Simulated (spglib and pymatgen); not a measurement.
A powder of Tb6Al3Si is tetragonal.

Simulated powder pattern, Fe Kα, λ = 1.93735 Å (kinematic, ideal powder, no thermal factors, no anomalous dispersion; the 18 strongest lines at most, above 1 %, up to 2θ = 90°):

```tsv
2θ (°)	I/Imax (%)
29.27	39
30.56	28
30.82	35
33.98	17
35.76	22
40.43	21
40.89	92
41.41	37
41.61	36
42.82	100
43.03	19
43.76	18
44.54	15
46.20	24
68.11	28
71.53	25
72.20	19
79.75	19
```

Q: Index the lines and give the lattice centring and cell parameters.

A: Centring I, a = b = 11.625 Å, c = 15.335 Å, α = β = γ = 90.00°. Lines: 29.27° (004), 30.56° (310), 30.82° (213), 33.98° (312), 35.76° (321), 40.43° (224), 40.89° (411), 41.41° (330), 41.61° (323), 42.82° (314), 43.03° (215), 43.76° (420), 44.54° (006), 46.20° (413), 68.11° (417), 71.53° (624), 72.20° (710)+(550), 79.75° (714)+(554). The structure behind the pattern has space group I4/mcm (No. 140); the lines alone need not fix it.

Coordinates from mp-17652 of the Materials Project (computed, not measured). By spglib and pymatgen, symprec 0.01 Å.
